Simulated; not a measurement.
Molecule: C6H13, charge 0, multiplicity 2. It need not be the lowest isomer of its formula. SMILES: [CH2]CC(C)CC
Structure (B3LYP-D3(BJ)/def2-TZVP minimum search):
```xyz
19

C      2.5410     0.0513    -0.5956
C      1.1479     0.4935    -0.8512
C      0.0874    -0.1998     0.0207
C      0.2830     0.1505     1.4961
C     -1.3214     0.1445    -0.4761
C     -2.4472    -0.6088     0.2279
H      3.3831     0.6992    -0.7945
H      2.7497    -0.9774    -0.3303
H      1.0678     1.5796    -0.7237
H      0.8913     0.3100    -1.9081
H      0.2263    -1.2827    -0.0950
H      1.3040    -0.0636     1.8154
H     -0.3935    -0.4108     2.1409
H      0.0994     1.2162     1.6629
H     -1.3710    -0.0642    -1.5493
H     -1.4793     1.2237    -0.3685
H     -2.2968    -1.6893     0.1605
H     -2.5127    -0.3487     1.2852
H     -3.4132    -0.3798    -0.2257
```
Charge 0, spin multiplicity 2.

Computed values are from the program. Cores are frozen in the correlated levels unless marked. Open shells are spin-unrestricted. No spin-orbit coupling. No relativistic terms. Basis-set limits of correlation are two-point, X^-3; Hartree-Fock from the larger set. [CCSD(T)-MP2]/basis is that difference in the basis named.

Question: What is the T1 diagnostic at CCSD/cc-pVTZ?

Answer: 0.010.

Question: What is the atomisation energy De at RI-MP2/CBS(cc-pVTZ,cc-pVQZ)+[CCSD(T)-MP2]/cc-pVTZ?

Answer: 7452.8 kJ/mol.

Question: What is the dipole moment at CCSD(T)/aug-cc-pVDZ?

Answer: 0.30 D.

Question: What is the total energy at RI-MP2/CBS(cc-pVTZ,cc-pVQZ)+[CCSD(T)-MP2]/cc-pVTZ?

Answer: -236.0861 Eh.
